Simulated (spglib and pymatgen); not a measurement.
```
CELL_PARAMETERS angstrom
      0.00000     4.34894     4.34894
      4.34894     0.00000     4.34894
      4.34894     4.34894     0.00000
ATOMIC_POSITIONS crystal
  Ba 0.25000 0.25000 0.25000
  Ba 0.75000 0.75000 0.75000
  Nd 0.50000 0.50000 0.50000
  Ta 0.00000 0.00000 0.00000
  O  0.76876 0.23124 0.23124
  O  0.23124 0.76876 0.76876
  O  0.23124 0.76876 0.23124
  O  0.76876 0.23124 0.76876
  O  0.23124 0.23124 0.76876
  O  0.76876 0.76876 0.23124
```

### Question
Give the reciprocal lattice vectors (with 2π) and the volume of the Brillouin zone.

### Answer
rows in 1/Å:
```
-0.7224   0.7224   0.7224
 0.7224  -0.7224   0.7224
 0.7224   0.7224  -0.7224
```

Zone volume 1.508 Å⁻³.

### Question
Reduce the Γ-centred 7×7×7 Monkhorst–Pack mesh by symmetry and time reversal: how many points are left?

### Answer
20 of 343.

### Question
Which high-symmetry points and path would a band plot use?

### Answer
Several could match; the one computed here: the path of Hinuma et al. (seekpath, lattice type cF2): Γ–X, X–U, K–Γ, Γ–L, L–W, W–X.

| point | k1 | k2 | k3 |
|---|---|---|---|
| Γ | 0.0000 | 0.0000 | 0.0000 |
| X | 0.5000 | 0.0000 | 0.5000 |
| U | 0.6250 | 0.2500 | 0.6250 |
| K | 0.3750 | 0.3750 | 0.7500 |
| L | 0.5000 | 0.5000 | 0.5000 |
| W | 0.5000 | 0.2500 | 0.7500 |

Coordinates from mp-1205596 of the Materials Project (computed, not measured). (spglib and pymatgen; tolerance 0.01 Å.)
